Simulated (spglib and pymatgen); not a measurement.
```cif
data_Ca4S16Yb8
_chemical_formula_sum 'Ca4 Yb8 S16'
_space_group_name_H-M_alt 'Pnma'
_space_group_IT_number 62
_space_group_name_Hall '-P 2ac 2n'
_cell_length_a 14.26014
_cell_length_b 4.12782
_cell_length_c 11.53640
_cell_angle_alpha 90.000
_cell_angle_beta 90.000
_cell_angle_gamma 90.000
loop_
_atom_site_label
_atom_site_type_symbol
_atom_site_symmetry_multiplicity
_atom_site_Wyckoff_symbol
_atom_site_fract_x
_atom_site_fract_y
_atom_site_fract_z
_atom_site_occupancy
Ca1 Ca 4 c 0.41062 0.25000 0.38313 1
Yb1 Yb 4 c 0.10332 0.25000 0.54667 1
Yb2 Yb 4 c 0.14142 0.25000 0.20813 1
S1 S 4 c 0.22616 0.25000 0.79646 1
S2 S 4 c 0.23812 0.75000 0.47641 1
S3 S 4 c 0.04731 0.75000 0.11223 1
S4 S 4 c 0.49166 0.25000 0.14351 1
```

### Question
List the strongest reflections for neutron radiation (λ = 1.5401 Å).

### Answer
Simulated powder pattern, neutron, λ = 1.5401 Å (kinematic, ideal powder, no thermal factors, coherent scattering alone; the 30 strongest lines at most, above 1 %, up to 2θ = 90°):

```json
[
 {"2θ (°)": "9.85", "I/Imax (%)": "24", "hkl": "(101)"},
 {"2θ (°)": "23.94", "I/Imax (%)": "43", "hkl": "(103)"},
 {"2θ (°)": "24.90", "I/Imax (%)": "74", "hkl": "(210)"},
 {"2θ (°)": "24.95", "I/Imax (%)": "28", "hkl": "(400)"},
 {"2θ (°)": "26.30", "I/Imax (%)": "72", "hkl": "(203)"},
 {"2θ (°)": "29.66", "I/Imax (%)": "100", "hkl": "(311)"},
 {"2θ (°)": "29.85", "I/Imax (%)": "31", "hkl": "(303)"},
 {"2θ (°)": "31.77", "I/Imax (%)": "31", "hkl": "(013)"},
 {"2θ (°)": "32.40", "I/Imax (%)": "24", "hkl": "(113)"},
 {"2θ (°)": "32.62", "I/Imax (%)": "41", "hkl": "(312)"},
 {"2θ (°)": "34.09", "I/Imax (%)": "29", "hkl": "(411)"},
 {"2θ (°)": "36.73", "I/Imax (%)": "26", "hkl": "(412)"},
 {"2θ (°)": "40.14", "I/Imax (%)": "49", "hkl": "(214)"},
 {"2θ (°)": "40.81", "I/Imax (%)": "36", "hkl": "(413)"},
 {"2θ (°)": "41.50", "I/Imax (%)": "46", "hkl": "(512)"},
 {"2θ (°)": "43.81", "I/Imax (%)": "64", "hkl": "(020)"},
 {"2θ (°)": "43.91", "I/Imax (%)": "31", "hkl": "(610)"},
 {"2θ (°)": "44.78", "I/Imax (%)": "25", "hkl": "(603)"},
 {"2θ (°)": "45.43", "I/Imax (%)": "38", "hkl": "(115)"},
 {"2θ (°)": "51.19", "I/Imax (%)": "42", "hkl": "(306)+(800)"},
 {"2θ (°)": "51.83", "I/Imax (%)": "42", "hkl": "(223)"},
 {"2θ (°)": "52.86", "I/Imax (%)": "36", "hkl": "(116)"},
 {"2θ (°)": "61.58", "I/Imax (%)": "22", "hkl": "(622)"},
 {"2θ (°)": "64.44", "I/Imax (%)": "28", "hkl": "(623)"},
 {"2θ (°)": "69.62", "I/Imax (%)": "53", "hkl": "(326)+(820)"},
 {"2θ (°)": "70.16", "I/Imax (%)": "23", "hkl": "(821)"},
 {"2θ (°)": "70.32", "I/Imax (%)": "31", "hkl": "(218)"},
 {"2θ (°)": "71.81", "I/Imax (%)": "23", "hkl": "(331)"},
 {"2θ (°)": "75.23", "I/Imax (%)": "24", "hkl": "(526)"},
 {"2θ (°)": "86.85", "I/Imax (%)": "37", "hkl": "(12 1 2)"}
]
```

The structure is the DFT-relaxed one (GGA, GGA+U or r2SCAN) of Materials Project entry mp-1192928. By spglib and pymatgen, symprec 0.01 Å.
